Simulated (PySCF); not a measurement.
Computed shifts of a molecule C₃H₄O₂, PySCF with B3LYP/pcSseg-1, GIAO, gas phase, equivalent atoms averaged, in ppm (number of nuclei): ¹³C: 200.3 (1), 180.1 (1), 109.7 (1). ¹H: 14.85 (1), 9.58 (1), 7.62 (1), 5.61 (1). References: ¹⁷O against H2O (σ = 333.8 ppm); ¹³C against TMS (σ = 181.3 ppm); ¹H against TMS (σ = 31.68 ppm), references at their B3LYP-D3(BJ)/def2-TZVP geometries, non-relativistic. Geometry optimised at ωB97X-D3(BJ)/def2-SVP. One conformer was computed; it need not be the lowest.

Problem. Which structure fits?
A) C=C1OCO1
B) C1=COCO1
C) O=C/C=C\O
D) O=C1COC1

Solution. C, O=C/C=C\O
